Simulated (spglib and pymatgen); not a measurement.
```
CELL_PARAMETERS angstrom
     -3.66958     3.66958     3.25517
      3.66958    -3.66958     3.25517
      3.66958     3.66958    -3.25517
ATOMIC_POSITIONS crystal
  Pr 0.75000 0.25000 0.50000
  Pr 0.00000 0.00000 0.00000
  As 0.50000 0.50000 0.00000
  As 0.25000 0.75000 0.50000
  O  0.51126 0.33331 0.17795
  O  0.08331 0.40536 0.32205
  O  0.15536 0.33331 0.82205
  O  0.08331 0.76126 0.67795
  O  0.23874 0.91669 0.32205
  O  0.66669 0.48874 0.82205
  O  0.59464 0.91669 0.67795
  O  0.66669 0.84464 0.17795
```

**Question.** Compute the reciprocal basis b1, b2, b3 (a_i·b_j = 2π δ_ij).

**Answer.** rows in 1/Å:
```
0.0000  0.8561  0.9651
0.8561  0.0000  0.9651
0.8561  0.8561  0.0000
```

Zone volume 1.415 Å⁻³.

**Question.** How many irreducible k-points remain of a Γ-centred 6×6×6 mesh, with time reversal?

**Answer.** 30 of 216.

The structure is the DFT-relaxed one (GGA, GGA+U or r2SCAN) of Materials Project entry mp-768863. Analysis: spglib and pymatgen, 0.01 Å.
